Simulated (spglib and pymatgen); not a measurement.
## SbS8Cl3 structure problem

```
CELL_PARAMETERS angstrom
      8.25235     0.00000     0.00000
     -3.22036     8.28205     0.00000
     -3.31393    -2.42933    10.16253
ATOMIC_POSITIONS crystal
  Sb 0.80870 0.07040 0.84830
  Sb 0.19130 0.92960 0.15170
  S  0.85080 0.50990 0.81960
  S  0.14920 0.49010 0.18040
  S  0.71850 0.42690 0.62010
  S  0.28150 0.57310 0.37990
  S  0.72210 0.20080 0.56600
  S  0.27790 0.79920 0.43400
  S  0.93940 0.23040 0.50270
  S  0.06060 0.76960 0.49730
  S  0.87610 0.33070 0.13940
  S  0.12390 0.66930 0.86060
  S  0.71090 0.45820 0.09230
  S  0.28910 0.54180 0.90770
  S  0.65710 0.52460 0.25470
  S  0.34290 0.47540 0.74530
  S  0.84000 0.76640 0.34610
  S  0.16000 0.23360 0.65390
  Cl 0.49590 0.04320 0.78810
  Cl 0.50410 0.95680 0.21190
  Cl 0.77000 0.89600 0.00200
  Cl 0.23000 0.10400 0.99800
  Cl 0.75250 0.84840 0.67860
  Cl 0.24750 0.15160 0.32140
```

Convert this structure to an XYZ file.


```xyz
24
Lattice="8.2523 0.0000 0.0000 -3.2204 8.2821 0.0000 -3.3139 -2.4293 10.1625" Properties=species:S:1:pos:R:3 pbc="T T T"
Sb     3.6358    -1.4777     8.6209
Sb    -1.9177     7.3305     1.5417
S      2.6629     2.2319     8.3292
S     -0.9449     3.6208     1.8333
S      2.4996     2.0292     6.3018
S     -0.7815     3.8235     3.8607
S      3.4367     0.2880     5.7520
S     -1.7186     5.5647     4.4105
S      5.3444     0.6870     5.1087
S     -3.6263     5.1658     5.0538
S      5.7029     2.4002     1.4167
S     -3.9849     3.4525     8.7459
S      4.0851     3.5706     0.9380
S     -2.3671     2.2821     9.2245
S      2.8892     3.7260     2.5884
S     -1.1711     2.1267     7.5741
S      3.3169     5.5066     3.5173
S     -1.5989     0.3461     6.6453
Cl     1.3415    -1.5568     8.0091
Cl     0.3765     7.4095     2.1534
Cl     3.4622     7.4159     0.0203
Cl    -1.7442    -1.5631    10.1422
Cl     1.2289     5.3779     6.8963
Cl     0.4892     0.4748     3.2662
```

The structure is the DFT-relaxed one (GGA, GGA+U or r2SCAN) of Materials Project entry mp-28064. (spglib and pymatgen; tolerance 0.01 Å.)
